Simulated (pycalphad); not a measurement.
Effect of Zn content in Mg-Zn-Cu

CALPHAD calculation (pycalphad, COST 507 light-alloy database (1999)), 1 atm. The data set is of 1999 and partly superseded. Amounts are mole fractions of atoms.

```csv
alloy,liquidus (°C),first solid,solidus (°C),phases at 237 °C
Mg-0.1846Zn-2.974Cu (wt.%),640,hcp,480,"hcp 0.97, CUMG2 0.03"
Mg-0.5526Zn-2.967Cu (wt.%),639,hcp,466,"hcp 0.97, CUMG2 0.03, LAVES_C15 under 0.01"
Mg-0.7359Zn-2.963Cu (wt.%),638,hcp,460,"hcp 0.97, CUMG2 0.03, LAVES_C15 under 0.01"
Mg-1.465Zn-2.95Cu (wt.%),636,hcp,440,"hcp 0.96, CUMG2 0.02, LAVES_C15 0.01"
```

Database names, with the compositions (at.%) that they take in these runs: CUMG2: Mg 67 Cu 33; LAVES_C15: Zn 32-36 Mg 33 Cu 30-34.
